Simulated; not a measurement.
A set of related cells and their band gap.

Cell A: Pb (fcc, Fm-3m), 1 atom in the cell, k-point mesh 20×20×20 on the run's own vectors.
```yaml
crystal:
  lattice:
    - [0.00000, 2.47956, 2.47956]
    - [2.47956, 0.00000, 2.47956]
    - [2.47956, 2.47956, 0.00000]
  atoms:
    - { symbol: Pb, position: [0.00000, 0.00000, 0.00000] }
```

Cell B: PbO2 (rutile, P4₂/mnm), 6 atoms in the cell, k-point mesh 10×8×8 on the run's own vectors.
```
PbO2
1.0
    0.00000     0.00000     3.44119
    5.02935     0.00000     0.00000
    0.00000     5.02935     0.00000
Pb O
2 4
Cartesian
  0.00000   0.00000   0.00000
  2.51467   2.51467   1.72059
  1.54644   1.54644   0.00000
  3.48291   3.48291   0.00000
  0.96824   4.06111   1.72059
  4.06111   0.96824   1.72059
```

Cell C: PbSO4 (Pnma), 24 atoms in the cell; this is a cell whose start was taken from, or built on, an entry of a structure database, and that this text hasn't matched to a measured one, k-point mesh 6×5×4 on the run's own vectors.
```xyz
24
Lattice="0.0000 5.4655 0.0000 0.0000 0.0000 7.0592 8.5729 0.0000 0.0000" Properties=species:S:1:pos:R:3 pbc="T T T"
Pb     1.5627     1.3664     1.1624
Pb     7.0102     4.0991     5.8968
Pb     2.7238     4.0991     4.6921
Pb     5.8492     1.3664     2.3672
S      3.7342     4.0991     1.3014
S      4.8387     1.3664     5.7579
S      0.5523     1.3664     4.8310
S      8.0207     4.0991     2.2282
O      5.0622     4.0991     0.6629
O      3.5108     1.3664     6.3963
O      7.7972     1.3664     4.1926
O      0.7757     4.0991     2.8667
O      2.6094     4.0991     0.3178
O      5.9635     1.3664     6.7414
O      1.6770     1.3664     3.8474
O      6.8959     4.0991     3.2118
O      3.5954     5.3191     2.1859
O      4.9775     2.5863     4.8734
O      0.6911     0.1464     5.7155
O      7.8819     2.8792     1.3437
O      4.9775     0.1464     4.8734
O      3.5954     2.8792     2.1859
O      7.8819     5.3191     1.3437
O      0.6911     2.5863     5.7155
```

All numbers come from an electronic-structure code, plane waves with PAW, the program's default PAW set, cutoff 500 eV. The structures are at rest with PBE+D3(BJ); other levels are single points on them. Neutral cells; Fermi-Dirac smearing of at most 0.10 eV in the solids, energies taken to zero width. The lattices are those relaxed with PBE+D3(BJ), so at other levels the solids can be strained. Larger cells are relaxed from a start prepared with the learned potential CHGNet, on a coarser mesh till forces fall under 0.03 eV/Å, which some starts already meet. No structure search was made; lower ones may exist. Spin-orbit coupling is left out. A dispersion term ran beside these levels; it doesn't touch the electrons. Gaps are highest filled to lowest empty Kohn-Sham level on the run's k-point mesh, states of defects and surfaces included; edges off the mesh make the true gap smaller, and under 0.08 eV counts as none; a gap is called direct where the least direct separation is within 0.02 eV of it.

### Question
What does r2SCAN give for the band gap of each cell (eV)?

### Answer
```csv
system,r2SCAN
A,none
B,none
C,4.59
```

With r2SCAN the value is lowest for A and B and highest for C.
